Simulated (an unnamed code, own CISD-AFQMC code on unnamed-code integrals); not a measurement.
CHAlN, SMILES `N#[C][AlH-]` (excited triplet) (charge -1, multiplicity 3). This triplet is an excited state, 0.84 eV above the relaxed singlet at the level frozen-core CCSD(T)/aug-cc-pVTZ // B3LYP-D3(BJ)/def2-TZVPD (unnamed code).

Cartesian coordinates (Å):
```xyz
4

N      1.9964    -0.4385     0.7534
C      0.9196    -0.0348     0.5673
Al    -0.8603     0.7620     0.2642
H     -2.0556    -0.2886     0.0283
```
Charge -1, spin multiplicity 3.

Frozen-core correlation energies in aug-cc-pVDZ at a geometry from B3LYP-D3(BJ)/def2-TZVPD, on an HF energy of -334.82597 Ha (<S^2> = 2.04). Wave-function levels are from the unnamed code, the walk from an own CISD-AFQMC code on the unnamed code integrals (time step 0.005/Ha, trial state from CCSD amplitudes, largest double 0.05).

| level | correlation energy (mHa) |
|---|---|
| MP2 | -338.5 |
| CCSD | -358.8 |
| CCSD(T) | -375.4 |

Q: What correlation energy does phaseless AFQMC give, and where does it lie among these levels?

A: -377.5 ± 0.4 mHa (one standard error). AFQMC minus each level: MP2 -39.1 mHa, CCSD -18.7 mHa, CCSD(T) -2.1 mHa.
